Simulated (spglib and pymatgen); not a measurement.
An unreduced description of a crystal follows.

```cif
data_Fe2LaSi2
_chemical_formula_sum 'Fe2 La1 Si2'
_space_group_name_H-M_alt 'P 1'
_space_group_IT_number 1
_cell_length_a 5.73232
_cell_length_b 4.03916
_cell_length_c 9.94023
_cell_angle_alpha 90.000
_cell_angle_beta 150.116
_cell_angle_gamma 69.371
loop_
_space_group_symop_operation_xyz
  'x, y, z'
loop_
_atom_site_label
_atom_site_type_symbol
_atom_site_fract_x
_atom_site_fract_y
_atom_site_fract_z
_atom_site_occupancy
Fe1 Fe 0.13248 0.08459 0.30148 1
Fe2 Fe 0.13248 0.08459 0.80148 1
La1 La 0.13248 0.58459 0.55148 1
Si1 Si 0.13248 0.58459 0.20024 1
Si2 Si 0.13248 0.58459 0.90272 1
```

**Question.** Determine the space group and list the independent atoms.

**Answer.** Tetragonal, point group 4/mmm, Pearson symbol tI10; the primitive cell holds 5 atoms. Sites, in one of the equivalent choices of origin:

Space group I4/mmm (No. 139); a = b = 4.039 Å, c = 9.940 Å, α = β = γ = 90.00°

```
atom  site  symmetry       x       y       z
----  ----  --------  ------  ------  ------
La      2a     4/mmm  0.0000  0.0000  0.0000
Fe      4d      -4m2  0.0000  0.5000  0.2500
Si      4e       4mm  0.0000  0.0000  0.3512
```

Coordinates from mp-4088 of the Materials Project (computed, not measured). Analysis: spglib and pymatgen, 0.01 Å.
